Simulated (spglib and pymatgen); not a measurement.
TlCrNiF6 in Imma

Space group Imma (No. 74); a = 7.295 Å, b = 7.346 Å, c = 10.391 Å, α = β = γ = 90.00°

```
atom  site  symmetry       x       y       z
----  ----  --------  ------  ------  ------
Cr      4a     2/m..  0.0000  0.0000  0.0000
Tl      4e       mm2  0.0000  0.2500  0.6180
Ni      4c     .2/m.  0.2500  0.2500  0.2500
F       4e       mm2  0.0000  0.7500  0.0678
F       4e       mm2  0.0000  0.2500  0.3271
F      16j         1  0.1931  0.0480  0.1226
```

**Question.** Expand the sites to the full conventional cell.

**Answer.** 36 atoms, in fractional coordinates:

| atom | x | y | z |
|---|---|---|---|
| Cr | 0.0000 | 0.0000 | 0.0000 |
| Cr | 0.0000 | 0.5000 | 0.0000 |
| Cr | 0.5000 | 0.0000 | 0.5000 |
| Cr | 0.5000 | 0.5000 | 0.5000 |
| Tl | 0.0000 | 0.2500 | 0.6180 |
| Tl | 0.0000 | 0.7500 | 0.3820 |
| Tl | 0.5000 | 0.2500 | 0.8820 |
| Tl | 0.5000 | 0.7500 | 0.1180 |
| Ni | 0.2500 | 0.2500 | 0.2500 |
| Ni | 0.2500 | 0.7500 | 0.7500 |
| Ni | 0.7500 | 0.2500 | 0.2500 |
| Ni | 0.7500 | 0.7500 | 0.7500 |
| F | 0.0000 | 0.2500 | 0.9322 |
| F | 0.0000 | 0.7500 | 0.0678 |
| F | 0.5000 | 0.2500 | 0.5678 |
| F | 0.5000 | 0.7500 | 0.4322 |
| F | 0.0000 | 0.2500 | 0.3271 |
| F | 0.0000 | 0.7500 | 0.6729 |
| F | 0.5000 | 0.2500 | 0.1729 |
| F | 0.5000 | 0.7500 | 0.8271 |
| F | 0.1931 | 0.0480 | 0.1226 |
| F | 0.1931 | 0.4520 | 0.1226 |
| F | 0.1931 | 0.5480 | 0.8774 |
| F | 0.1931 | 0.9520 | 0.8774 |
| F | 0.3069 | 0.0480 | 0.3774 |
| F | 0.3069 | 0.4520 | 0.3774 |
| F | 0.3069 | 0.5480 | 0.6226 |
| F | 0.3069 | 0.9520 | 0.6226 |
| F | 0.6931 | 0.0480 | 0.3774 |
| F | 0.6931 | 0.4520 | 0.3774 |
| F | 0.6931 | 0.5480 | 0.6226 |
| F | 0.6931 | 0.9520 | 0.6226 |
| F | 0.8069 | 0.0480 | 0.1226 |
| F | 0.8069 | 0.4520 | 0.1226 |
| F | 0.8069 | 0.5480 | 0.8774 |
| F | 0.8069 | 0.9520 | 0.8774 |

The structure is the DFT-relaxed one (GGA, GGA+U or r2SCAN) of Materials Project entry mp-1216839. (spglib and pymatgen; tolerance 0.01 Å.)
